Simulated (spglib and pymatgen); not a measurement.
Space group Amm2 (No. 38); a = 6.0374 Å, b = 11.6258 Å, c = 11.6151 Å, α = β = γ = 90.00°

| atom | site | symmetry | x | y | z |
|---|---|---|---|---|---|
| Cs | 2b | mm2 | 0.5000 | 0.5000 | 0.9944 |
| Cs | 2b | mm2 | 0.5000 | 0.5000 | 0.4969 |
| Pb | 4d | m.. | 0.0000 | 0.2495 | 0.2422 |
| Br | 4d | m.. | 0.0000 | 0.3126 | 0.4928 |
| Br | 4e | m.. | 0.5000 | 0.2466 | 0.2396 |
| Br | 2a | mm2 | 0.0000 | 0.0000 | 0.3065 |
| Br | 2a | mm2 | 0.0000 | 0.0000 | 0.6811 |

Task: Treat the ions as point charges Cs +1, Pb +2, Br -1: what are the Madelung potentials and the lattice sum per formula unit?

Result: Ewald energy -29.96 eV per CsPbBr3 (-2891 kJ/mol). Potentials: Cs (2b at 0.500, 0.500, 0.994) -6.87 V, Cs (2b at 0.500, 0.500, 0.497) -6.88 V, Pb (4d) -14.76 V, Br (4d) 7.84 V, Br (4e) 7.85 V, Br (2a at 0.000, 0.000, 0.306) 7.83 V, Br (2a at 0.000, 0.000, 0.681) 7.85 V (zero of potential: the cell average). This is the point-charge term alone, without repulsion, polarisation or covalency.

Structure: Materials Project mp-1120725, relaxed with DFT. Analysis: spglib and pymatgen, 0.01 Å.
